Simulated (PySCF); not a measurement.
Gas-phase reaction: 2 TiCl₄ + 2 HCl + 2 HO₂ ⇌ 2 TiCl₂(OH)₂ + 3 Cl₂

Method: PySCF energies plus ideal-gas RRHO corrections (1 bar). † marks an energy on the PBE0/def2-TZVP geometry and frequencies; other levels use their own. 6-31G* has spherical d functions here. Open shells (unrestricted): HO₂ (multiplicity 2); the rest are closed-shell singlets. B3LYP is the form with VWN-RPA correlation. TiCl₂(OH)₂: computed as isolated molecules; such fragments, hydroxides, amides, oligomers or adducts are transient or little studied in the gas.

LDA/def2-TZVP† gives ΔH°(298 K) = -409 kJ.

Q: What do r2SCAN/def2-TZVP†, B3LYP/6-31G*, M06-2X/def2-TZVP† give?

A: r2SCAN/def2-TZVP†: -308 kJ; B3LYP/6-31G*: -318 kJ; M06-2X/def2-TZVP†: -402 kJ. For scale, ΔH°(298 K) is -409 kJ at this level, -374 kJ at ωB97M-V/def2-TZVP†, and runs from -657 to -257 kJ over the 19 levels computed.
